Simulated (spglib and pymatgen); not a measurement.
Film: Tm(CoSi)2, I4/mmm (No. 139), a = b = 3.8234 Å, c = 9.6187 Å, α = β = γ = 90.00°.

Substrate: GaAs, F-43m (No. 216), a = b = c = 5.7502 Å, α = β = γ = 90.00°; face (001).

How well do low-index faces of Tm(CoSi)2 match GaAs (001)? Give a small common cell within about 3 % in length and 1 % in angle.

One answer among several that fit: lattice matching after Zur and McGill, cells up to 250 Å², about 3 % in length and 1 % in angle, strain as put on the film; geometry alone, chemistry at the interface ignored.

```tsv
film face	film meshes	substrate meshes	area (Å²)	side 1 (Å)	side 2 (Å)	angle (°)	strain 1 (%)	strain 2 (%)
(001)	9	8	132.3	11.50	11.50	90.0	+0.3	+0.3
(100)	none	–	–	–	–	–	–	–
(110)	none	–	–	–	–	–	–	–
(101)	9	11	181.9	12.86	14.66	74.7	-0.1	+2.2
```

GaAs: Structure: Materials Project mp-2534, relaxed with DFT.

Coordinates from mp-3262 of the Materials Project (computed, not measured). Analysis: spglib and pymatgen, 0.01 Å.
